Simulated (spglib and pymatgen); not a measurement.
Simulated powder pattern, Cu Kα, λ = 1.54184 Å (kinematic, ideal powder, no thermal factors, no anomalous dispersion; the 14 strongest lines at most, above 1 %, up to 2θ = 90°):

| 2θ (°) | I/Imax (%) |
|---|---|
| 23.51 | 24 |
| 27.15 | 50 |
| 27.24 | 100 |
| 38.84 | 73 |
| 38.91 | 36 |
| 45.96 | 8.2 |
| 48.09 | 38 |
| 56.20 | 11 |
| 63.36 | 16 |
| 63.50 | 15 |
| 63.55 | 15 |
| 70.28 | 11 |
| 70.41 | 22 |
| 89.73 | 12 |

To which candidate does the pattern belong?
A) K3BrCl2, P-3m1 (No. 164), a = b = 4.5216 Å, c = 11.0913 Å, α = β = 90.00°, γ = 120.00°
B) K3I2Br, P-3m1 (No. 164), a = b = 4.8989 Å, c = 12.0428 Å, α = β = 90.00°, γ = 120.00°
C) KSr2Br5, P2₁/c (No. 14), a = 9.3196 Å, b = 8.3515 Å, c = 13.4212 Å, α = γ = 90.00°, β = 90.08°
D) K5Br4Cl, I4/m (No. 87), a = b = 10.3520 Å, c = 6.5692 Å, α = β = γ = 90.00°

D, K5Br4Cl, I4/m (No. 87), a = b = 10.3520 Å, c = 6.5692 Å, α = β = γ = 90.00°

Other candidates: K3I2Br, DFT-relaxed, Materials Project mp-1223867; K3BrCl2, DFT-relaxed, Materials Project mp-1223790; KSr2Br5, DFT-relaxed, Materials Project mp-1211375.

Structure: Materials Project mp-1223780, relaxed with DFT. (spglib and pymatgen; tolerance 0.01 Å.)
